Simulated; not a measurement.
# Cost against accuracy: kpoints.mp_grid.grid for NaTl₂GaF₆ (Fm-3m, 10 atoms in the cell)

Cell: a = 6.0128 Å, b = 6.0128 Å, c = 6.0128 Å, α = 60.00°, β = 60.00°, γ = 60.00°.

Level of theory: PBE0, default PAW files made with PBE (plane waves).

Base settings: basis.ecutwfc = 420 eV; kpoints.mp_grid.grid = 3 3 3; hamiltonian.xc = pbe0; hamiltonian.pseudopotentials = {kind: paw} (the program's default PAW files); scf.occupations.method = fermi_dirac; scf.occupations.width = 0.01 eV.

Misses are taken against the tightest run, 5 5 5, which need not be fully converged itself. The energy is the free energy per atom.

Core times come from one kind of shared machine and are given to one figure; runs under 30 s give none.

The starting cell comes from a database of computed structures (which also holds hypothetical and non-ambient phases and stackings), without a prior relaxation at this level. Its lattice was rescaled by a random factor within 2.5 % of one. The program's pressure includes its estimate of the finite-basis (Pulay) stress.

```tsv
kpoints.mp_grid.grid	energy less reference (meV/atom)	pressure less reference (GPa)	largest difference in the force on any atom (eV/Å)	core time / reference (rough)
1 1 1	-232.37	-5.65	0.279	–
2 2 2	5.30	0.20	0.012	0.2
3 3 3	-0.17	0.00	0.000	0.3
5 5 5	0.00	0.00	0.000	1
```

Coarsest setting among those run that, with all tighter ones, holds the energy within 1 meV/atom of the reference: 3 3 3, off by 0.17 meV/atom; it needs about 0.3 of the reference's time.

Keys are those of the program.
